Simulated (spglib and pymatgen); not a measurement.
Space group I-4 (No. 82); a = 10.353 Å, b = 10.353 Å, c = 5.166 Å, α = 90.00°, β = 90.00°, γ = 90.00°

| atom | site | symmetry | x | y | z |
|---|---|---|---|---|---|
| Nb | 8g | 1 | 0.0817 | 0.0993 | 0.2605 |
| Nb | 8g | 1 | 0.1425 | 0.4816 | 0.0149 |
| Nb | 8g | 1 | 0.3120 | 0.2830 | 0.2477 |
| Si | 8g | 1 | 0.2923 | 0.0315 | 0.0197 |

All Nb atoms are moved by 0.15 Å along [010], the rest is kept.

Task: Which space group has the crystal after this change?

Result: Triclinic, point group 1 (order 1, from 4), Pearson symbol aP16. (No energy is implied.) Sites in one of the equivalent settings:

Space group P1 (No. 1); a = 5.166 Å, b = 7.763 Å, c = 7.763 Å, α = 83.64°, β = 70.56°, γ = 70.56°

```csv
atom,site,symmetry,x,y,z
Nb,1a,1,0.3454,0.8335,0.9968
Nb,1a,1,0.6433,0.9968,0.1955
Nb,1a,1,0.1467,0.1955,0.0321
Nb,1a,1,0.8067,0.0321,0.8335
Nb,1a,1,0.5188,0.6386,0.3536
Nb,1a,1,0.1131,0.3536,0.3903
Nb,1a,1,0.4821,0.3903,0.6754
Nb,1a,1,0.8281,0.6754,0.6386
Nb,1a,1,0.9502,0.6095,0.9855
Nb,1a,1,0.0498,0.9855,0.4195
Nb,1a,1,0.5163,0.4195,0.0434
Nb,1a,1,0.4258,0.0434,0.6095
Si,1a,1,0.0512,0.6762,0.2608
Si,1a,1,0.6881,0.2608,0.3238
Si,1a,1,0.9882,0.3238,0.7392
Si,1a,1,0.2726,0.7392,0.6762
```

Structure: Materials Project mp-1205390, relaxed with DFT. Analysis: spglib and pymatgen, 0.01 Å.
